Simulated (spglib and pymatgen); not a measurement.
Space group P2₁ (No. 4); a = 5.494 Å, b = 5.096 Å, c = 9.422 Å, α = γ = 90.00°, β = 90.47°

```json
[
 {"atom": "Zn", "site": "2a", "symmetry": "1", "x": "0.7680", "y": "0.0771", "z": "0.2551"},
 {"atom": "I", "site": "2a", "symmetry": "1", "x": "0.2628", "y": "0.0137", "z": "0.0670"},
 {"atom": "I", "site": "2a", "symmetry": "1", "x": "0.2687", "y": "0.4967", "z": "0.3998"},
 {"atom": "O", "site": "2a", "symmetry": "1", "x": "0.5521", "y": "0.3118", "z": "0.3963"},
 {"atom": "O", "site": "2a", "symmetry": "1", "x": "0.1506", "y": "0.3666", "z": "0.5653"},
 {"atom": "O", "site": "2a", "symmetry": "1", "x": "0.0937", "y": "0.2947", "z": "0.2765"},
 {"atom": "O", "site": "2a", "symmetry": "1", "x": "0.6616", "y": "0.3009", "z": "0.0811"},
 {"atom": "O", "site": "2a", "symmetry": "1", "x": "0.4691", "y": "0.8572", "z": "0.1940"},
 {"atom": "O", "site": "2a", "symmetry": "1", "x": "0.0120", "y": "0.3443", "z": "0.8762"}
]
```

Q: Decompose the zone-centre vibrations into irreducible representations and say which are IR or Raman active.

A: Point group 2, 18 atoms in the primitive cell, 54 modes. Γ = 27A + 27B. Acoustic: A + 2B. IR active: 26A + 25B. Raman active: 26A + 25B. Silent: none. (Labels as in phonopy's character tables, standard setting.)

The structure is the DFT-relaxed one (GGA, GGA+U or r2SCAN) of Materials Project entry mp-23360. By spglib and pymatgen, symprec 0.01 Å.
